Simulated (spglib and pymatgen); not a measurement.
Yb2MnSe4 structure problem

The cell below is in an arbitrary setting: basis, origin, orientation and order of atoms are not standard.

```
Yb2MnSe4
1.0
   11.47456    11.47456    11.47456
    5.73728    11.47456     5.73728
    0.00000     5.73728     5.73728
Mn Se Yb
2 8 4
Direct
  0.73116   0.83433   0.83753
  0.48116   0.83433   0.83753
  0.36137   0.83433   0.83753
  0.85095   0.83433   0.35837
  0.85095   0.35517   0.31669
  0.36137   0.31349   0.35837
  0.37179   0.31349   0.83753
  0.36137   0.83433   0.31669
  0.85095   0.83433   0.83753
  0.84053   0.35517   0.83753
  0.10616   0.83433   0.33753
  0.10616   0.83433   0.83753
  0.60616   0.33433   0.83753
  0.10616   0.33433   0.33753
```

Find the space group, the conventional cell and the occupied Wyckoff positions.

Cubic, point group m-3m, Pearson symbol cF56, spinel structure; the primitive cell holds 14 atoms. Sites, in one of the equivalent choices of origin:

Space group Fd-3m, origin choice 1 (No. 227); a = b = c = 11.475 Å, α = β = γ = 90.00°

```
atom  site  symmetry       x       y       z
----  ----  --------  ------  ------  ------
Yb     16d      .-3m  0.6250  0.6250  0.6250
Mn      8a      -43m  0.0000  0.0000  0.0000
Se     32e       .3m  0.3698  0.3698  0.3698
```

Coordinates from mp-19719 of the Materials Project (computed, not measured). (spglib and pymatgen; tolerance 0.01 Å.)
